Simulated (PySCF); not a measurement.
Gas-phase reaction: Sb2 + 3 F2 ⇌ 2 SbF3

Energies from PySCF (xtb for GFN2), thermal terms from the rigid-rotor harmonic-oscillator model, ideal gas at 1 bar. † marks an energy on the PBE0/def2-TZVP geometry and frequencies; other levels use their own. MP2 freezes the core. All species are closed-shell singlets. B3LYP is the form with VWN-RPA correlation. Sb: scalar-relativistic def2 core potential, no spin-orbit coupling. MP2 isn't extrapolated to the basis-set limit.

MP2/def2-TZVPP† gives ΔH°(298 K) = -1921 kJ.

Task: What do PBE/def2-TZVP†, B3LYP/def2-TZVP†, GFN2-xTB give?

Result: PBE/def2-TZVP†: -1836 kJ; B3LYP/def2-TZVP†: -1893 kJ; GFN2-xTB: -1755 kJ. For scale, ΔH°(298 K) is -1921 kJ at this level, -1947 kJ at ωB97M-V/def2-TZVP†, and runs from -2042 to -1692 kJ over the 17 levels computed.
